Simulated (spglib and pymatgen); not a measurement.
# EuOF in R-3m

Space group R-3m, hexagonal axes (No. 166); a = 3.9080 Å, b = 3.9080 Å, c = 19.2635 Å, α = 90.00°, β = 90.00°, γ = 120.00°

```tsv
atom	site	symmetry	x	y	z
Eu	6c	3m	0.0000	0.0000	0.2426
O	6c	3m	0.0000	0.0000	0.1226
F	6c	3m	0.0000	0.0000	0.3706
```

Question: Do the factor-group analysis of the Γ-point phonons.

Answer: Point group -3m, 6 atoms in the primitive cell, 18 modes. Γ = 3A1g + 3Eg + 3A2u + 3Eu. Acoustic: A2u + Eu. IR active: 2A2u + 2Eu. Raman active: 3A1g + 3Eg. Silent: none. (Labels as in phonopy's character tables, standard setting.)

The structure is the DFT-relaxed one (GGA, GGA+U or r2SCAN) of Materials Project entry mp-22338. Worked out with spglib and pymatgen to 0.01 Å.
